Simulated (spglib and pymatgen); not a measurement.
Film: Ba2NCl, R-3m, hexagonal axes (No. 166), a = b = 4.1323 Å, c = 22.9438 Å, α = β = 90.00°, γ = 120.00°.

Substrate: Pt, Fm-3m (No. 225), a = b = c = 3.9432 Å, α = β = γ = 90.00°; face (111).

**Question.** How well do low-index faces of Ba2NCl match Pt (111)? Give a small common cell within about 3 % in length and 1 % in angle.

**Answer.** One answer among several that fit: lattice matching after Zur and McGill, cells up to 250 Å², about 3 % in length and 1 % in angle, strain as put on the film; geometry alone, chemistry at the interface ignored.

```
film face  film meshes  substrate meshes  area (Å²)  side 1 (Å)  side 2 (Å)  angle (°)  strain 1 (%)  strain 2 (%)
---------  -----------  ----------------  ---------  ----------  ----------  ---------  ------------  ------------
(001)                3                 7       47.1        7.38        7.38       60.0          +3.1          +3.1
(100)             none                 –          –           –           –          –             –             –
(110)                4                33      222.2       14.49       15.52       81.1          +1.2          +0.3
(012)                6                30      202.0        8.36       24.15       90.0          +1.2          +0.5
```

Pt: Coordinates from mp-126 of the Materials Project (computed, not measured).

Coordinates from mp-1018099 of the Materials Project (computed, not measured). Worked out with spglib and pymatgen to 0.01 Å.
